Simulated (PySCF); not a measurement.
Gas-phase reaction: Cl + OH ⇌ HOCl

Energies from PySCF, thermal terms from the rigid-rotor harmonic-oscillator model, ideal gas at 1 bar. The comparison is the NASA 1993 polynomial table, which mixes measured and estimated data. † marks an energy on the PBE0/def2-TZVP geometry and frequencies; other levels use their own. MP2 freezes the core. 6-31G* has spherical d functions here. Open shells (unrestricted): Cl (multiplicity 2, electronic degeneracy 6), OH (multiplicity 2, electronic degeneracy 4); the rest are closed-shell singlets. Spin-orbit splitting is ignored; it lowers the true energy and changes the entropy of Cl, OH. B3LYP is the form with VWN-RPA correlation. MP2 isn't extrapolated to the basis-set limit; its ΔH°(298 K) is -201.4 kJ in def2-SVP and -246.1 kJ in def2-TZVPP. The harmonic model lacks anharmonicity and excited electronic states, which grow with temperature; levels with a mode under 35 cm⁻¹ are left out. The table's entry may be an old estimate for OH, HOCl (not checked at source).

```tsv
level	ΔH°(298 K), kJ	minus table	ΔG°(2500 K), kJ
table	-235.1	-	70.3
B3LYP/6-31G*	-213.4	21.7	94.2
BLYP/def2-TZVP†	-236.6	-1.5	73.3
HF/6-31G*	-21.0	214.1	291.7
MP2/def2-SVP†	-201.4	33.7	108.5
MP2/def2-TZVPP†	-246.1	-11.0	63.8
PBE/def2-SVP	-260.8	-25.7	45.3
PBE/def2-TZVP†	-265.7	-30.6	44.2
PBE0/def2-TZVP	-231.7	3.4	78.2
r2SCAN/def2-TZVP†	-229.7	5.4	80.2
```
